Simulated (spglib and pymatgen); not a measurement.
A powder of Eu₂Mn₅Al₁₂ is trigonal.

Simulated powder pattern, Cu Kα, λ = 1.54184 Å (kinematic, ideal powder, no thermal factors, no anomalous dispersion; the 18 strongest lines at most, above 1 %, up to 2θ = 90°):

```
2θ (°)  I/Imax (%)
------  ----------
17.60           18
19.51           68
23.58           31
28.32           93
29.52           38
34.13           55
35.63           26
39.62           93
40.05          100
40.95           38
41.33           26
41.37           28
50.17           16
57.60           33
58.29           22
58.58           22
71.89           17
74.49           18
```

Task: What lattice and cell parameters give these lines?

Result: Centring R, a = 9.099 Å, b = 9.099 Å, c = 13.108 Å, α = 90.00°, β = 90.00°, γ = 120.00°. Lines: 17.60° (0 1 -1 2), 19.51° (1 1 -2 0), 23.58° (0 2 -2 1), 28.32° (1 1 -2 3), 29.52° (1 0 -1 4), 34.13° (3 0 -3 0), 35.63° (0 2 -2 4), 39.62° (2 2 -4 0), 40.05° (3 0 -3 3)+(0 3 -3 3), 40.95° (2 1 -3 4), 41.33° (0006), 41.37° (2 0 -2 5), 50.17° (1 3 -4 4), 57.60° (1 4 -5 3)+(4 1 -5 3), 58.29° (3 2 -5 4), 58.58° (2 2 -4 6), 71.89° (6 0 -6 0), 74.49° (3 0 -3 9)+(0 3 -3 9). The structure behind the pattern has space group R-3m, hexagonal axes (No. 166); the lines alone need not fix it.

Coordinates from mp-1181563 of the Materials Project (computed, not measured). Worked out with spglib and pymatgen to 0.01 Å.
